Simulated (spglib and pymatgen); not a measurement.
AgO: tetragonal, a = 6.9535 Å, b = 6.9535 Å, c = 9.4008 Å, α = 90.00°, β = 90.00°, γ = 90.00°.

Q: Compute d for (110) and (322) and their interplanar angle.

A: d(110) = 4.917 Å, d(322) = 1.784 Å, angle between normals 24.9°; both lie in the zone [2 -2 -1].

Q: Give the spacings of the planes (1 0 -1) and (1 2 -1) and the angle between them.

A: d(1 0 -1) = 5.590 Å, d(1 2 -1) = 2.952 Å, angle between normals 58.1°; both lie in the zone [101].

Q: Give the spacings of the planes (132) and (3 -2 0) and the angle between them.

A: d(132) = 1.992 Å, d(3 -2 0) = 1.929 Å, angle between normals 103.8°; both lie in the zone [4 6 -11].

Structure: Materials Project mp-1288, relaxed with DFT. Analysis: spglib and pymatgen, 0.01 Å.
